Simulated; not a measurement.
# Cost against accuracy: vacuum between outermost atoms (Å) for a (001) slab of ZrO2 (cut from a parent of space group no. 137; 12 atoms in the cell)

Cell: a = 3.6002 Å, b = 3.6002 Å, c = 21.9094 Å, α = 90.00°, β = 90.00°, γ = 90.00°.

Computed with PBE, PAW files (plane waves).

Base settings: kpoints.mp_grid.grid = 6 6 1; hamiltonian.xc = pbe; hamiltonian.pseudopotentials = {kind: paw} (the program's default PAW files); scf.occupations.method = gaussian; scf.occupations.width = 0.1 eV.

Misses are taken against the tightest run, 28.0, which need not be fully converged itself. The energy is the free energy per atom.

The count of work is k-points × plane waves × bands × iterations; it is no time, and leaves out set-up, grids and terms that scale otherwise. 

The starting cell comes from a database of computed structures (which also holds hypothetical and non-ambient phases and stackings), without a prior relaxation at this level. The slab is cut from that crystal, and its faces are unrelaxed. Its atoms were displaced at random. Spin polarisation is off, though cut faces can carry moments; a gap of a slab can lie between surface states. In the base run, forces exceed 1 eV/Å.

```
vacuum between outermost atoms (Å)  energy less reference (meV/atom)  largest difference in the force on any atom (eV/Å)  gap on the mesh less reference (eV)  count of work / reference
----------------------------------  --------------------------------  --------------------------------------------------  -----------------------------------  -------------------------
3.0                                                            -5.02                                               0.152                                0.119                       0.32
4.0                                                            -1.16                                               0.082                                0.092                       0.37
5.0                                                            -0.29                                               0.058                                0.073                       0.43
6.0                                                            -0.09                                               0.047                                0.059                       0.42
8.0                                                            -0.04                                               0.033                                0.042                       0.47
10.0                                                           -0.03                                               0.024                                0.030                       0.52
11.9                                                           -0.03                                               0.018                                0.023                       0.58
12.0                                                           -0.03                                               0.019                                0.023                       0.58
15.0                                                           -0.01                                               0.012                                0.015                       0.66
18.0                                                            0.00                                               0.008                                0.009                       0.74
22.0                                                            0.00                                               0.004                                0.005                       0.91
28.0                                                            0.00                                               0.000                                0.000                        1.0
```

Coarsest setting among those run that, with all tighter ones, holds the energy within 1 meV/atom of the reference: 5.0, off by 0.29 meV/atom; it needs 0.43 of the reference's count of work.

The step from 3.0 to 18.0: it takes the miss in the energy from 5.0 to 0.00 meV/atom, for 2.3 times the count of work.

Keys are those of the program.
